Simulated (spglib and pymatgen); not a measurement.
Space group R-3, hexagonal axes (No. 148); a = b = 5.3330 Å, c = 21.7375 Å, α = β = 90.00°, γ = 120.00°

| atom | site | symmetry | x | y | z |
|---|---|---|---|---|---|
| Tl | 6c | 3. | 0.0000 | 0.0000 | 0.3786 |
| Sb | 6c | 3. | 0.0000 | 0.0000 | 0.1667 |
| O | 18f | 1 | 0.3330 | 0.0478 | 0.1157 |

Question: List the spots of the zero-order Laue zone for the beam along [1 -1 0].

Answer: one of each Friedel pair, out to 0.75 1/Å (kinematic intensities, thin crystal, no double diffraction; above 0.5 % of the strongest):

```tsv
hkl	g (1/Å)	d (Å)	I (%)
003	0.138	7.246	25
006	0.276	3.623	16
110	0.375	2.667	100
113	0.400	2.502	5.7
1 1 -3	0.400	2.502	5.0
009	0.414	2.415	43
116	0.466	2.148	44
1 1 -6	0.466	2.148	3.3
0 0 12	0.552	1.811	9.2
119	0.559	1.790	91
1 1 -9	0.559	1.790	71
1 1 12	0.667	1.498	1.4
1 1 -12	0.667	1.498	1.5
0 0 15	0.690	1.449	24
220	0.750	1.333	34
```

Structure: Materials Project mp-30058, relaxed with DFT. By spglib and pymatgen, symprec 0.01 Å.
